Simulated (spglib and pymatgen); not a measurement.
Space group P4/nmm, origin choice 1 (No. 129); a = b = 3.7432 Å, c = 13.0149 Å, α = β = γ = 90.00°

```
atom  site  symmetry       x       y       z
----  ----  --------  ------  ------  ------
Na      2c       4mm  0.0000  0.5000  0.4173
Sm      2c       4mm  0.0000  0.5000  0.1068
Ti      2c       4mm  0.5000  0.0000  0.2684
O       2c       4mm  0.5000  0.0000  0.0679
O       2c       4mm  0.5000  0.0000  0.4044
O       4f      2mm.  0.0000  0.0000  0.2303
```

### Question
With the formal charges Na +1, Sm +3, Ti +4, O -2, give the electrostatic site potentials and the Ewald energy per formula unit.

### Answer
Ewald energy -231.86 eV per NaSmTiO4 (-22371 kJ/mol). Potentials: Na (2c) -16.08 V, Sm (2c) -26.27 V, Ti (2c) -44.20 V, O (2c at 0.500, 0.000, 0.068) 23.38 V, O (2c at 0.500, 0.000, 0.404) 18.73 V, O (4f) 26.95 V (zero of potential: the cell average). This is the point-charge term alone, without repulsion, polarisation or covalency.

Coordinates from mp-9489 of the Materials Project (computed, not measured). By spglib and pymatgen, symprec 0.01 Å.
